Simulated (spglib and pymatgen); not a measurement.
An unreduced description of a crystal follows.

```
CELL_PARAMETERS angstrom
      2.66496    -4.61585    -4.28072
      5.32992     0.00000     0.00000
      0.00000     0.00000     4.28072
ATOMIC_POSITIONS crystal
  Co 0.22827 0.81371 0.37319
  Co 0.56160 0.14704 0.20652
  Tc 0.72797 0.81430 0.87289
  Tc 0.56101 0.64734 0.20593
  Tc 0.22887 0.31341 0.37379
  Tc 0.06190 0.64734 0.70682
  Tc 0.72797 0.31341 0.87289
  Tc 0.06190 0.14645 0.70682
```

Reduce this cell to its standard setting and name the space group.

Hexagonal, point group 6/mmm, Pearson symbol hP8; the primitive cell holds 8 atoms. Sites, in one of the equivalent choices of origin:

Space group P6₃/mmc (No. 194); a = 5.3299 Å, b = 5.3299 Å, c = 4.2807 Å, α = 90.00°, β = 90.00°, γ = 120.00°

```json
[
 {"atom": "Co", "site": "2d", "symmetry": "-6m2", "x": "0.6667", "y": "0.3333", "z": "0.2500"},
 {"atom": "Tc", "site": "6h", "symmetry": "mm2", "x": "0.1670", "y": "0.3339", "z": "0.2500"}
]
```

The structure is the DFT-relaxed one (GGA, GGA+U or r2SCAN) of Materials Project entry mp-865733. Worked out with spglib and pymatgen to 0.01 Å.
